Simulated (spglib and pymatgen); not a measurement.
```yaml
crystal:
  lattice:
    - [7.45307, 0.00000, 0.00000]
    - [-3.72654, 6.45455, 0.00000]
    - [0.00000, 0.00000, 3.93102]
  atoms:
    - { symbol: Dy, position: [0.00000, 0.59340, 0.50000] }
    - { symbol: Dy, position: [0.59340, 0.00000, 0.50000] }
    - { symbol: Dy, position: [0.40660, 0.40660, 0.50000] }
    - { symbol: In, position: [0.00000, 0.25580, 0.00000] }
    - { symbol: In, position: [0.25580, 0.00000, 0.00000] }
    - { symbol: In, position: [0.74420, 0.74420, 0.00000] }
    - { symbol: Rh, position: [0.00000, 0.00000, 0.50000] }
    - { symbol: Rh, position: [0.66667, 0.33333, 0.00000] }
    - { symbol: Rh, position: [0.33333, 0.66667, 0.00000] }
```

Give it as an XYZ file.


```xyz
9
Lattice="7.4531 0.0000 0.0000 -3.7265 6.4545 0.0000 0.0000 0.0000 3.9310" Properties=species:S:1:pos:R:3 pbc="T T T"
Dy    -2.2113     3.8301     1.9655
Dy     4.4227     0.0000     1.9655
Dy     1.5152     2.6244     1.9655
In    -0.9532     1.6511     0.0000
In     1.9065     0.0000     0.0000
In     2.7733     4.8035     0.0000
Rh     0.0000     0.0000     1.9655
Rh     3.7265     2.1515     0.0000
Rh     0.0000     4.3030     0.0000
```

Structure: Materials Project mp-567588, relaxed with DFT. (spglib and pymatgen; tolerance 0.01 Å.)
